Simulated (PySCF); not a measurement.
Gas-phase reaction: GeF3 + C2F6 = GeF4 + C2F5

Method: PySCF energies plus ideal-gas RRHO corrections (1 bar). † marks an energy on the PBE0/def2-TZVP geometry and frequencies. MP2 freezes the core. Open shells (unrestricted): GeF3 (multiplicity 2), C2F5 (multiplicity 2); the rest are closed-shell singlets. Ge: all electrons, no relativistic terms. GeF3, C2F5: computed as isolated molecules; such fragments, hydroxides, amides, oligomers or adducts are transient or little studied in the gas. MP2 isn't extrapolated to the basis-set limit.

MP2/def2-TZVPP† gives ΔH°(298 K) = -18 kJ.

**Question.** What do BLYP/def2-TZVP†, ωB97M-V/def2-TZVP†, PBE/def2-TZVP† give?

**Answer.** BLYP/def2-TZVP†: -1 kJ; ωB97M-V/def2-TZVP†: 4 kJ; PBE/def2-TZVP†: 6 kJ. For scale, ΔH°(298 K) is -18 kJ at this level, 4 kJ at ωB97M-V/def2-TZVP†, and runs from -41 to 27 kJ over the 18 levels computed.
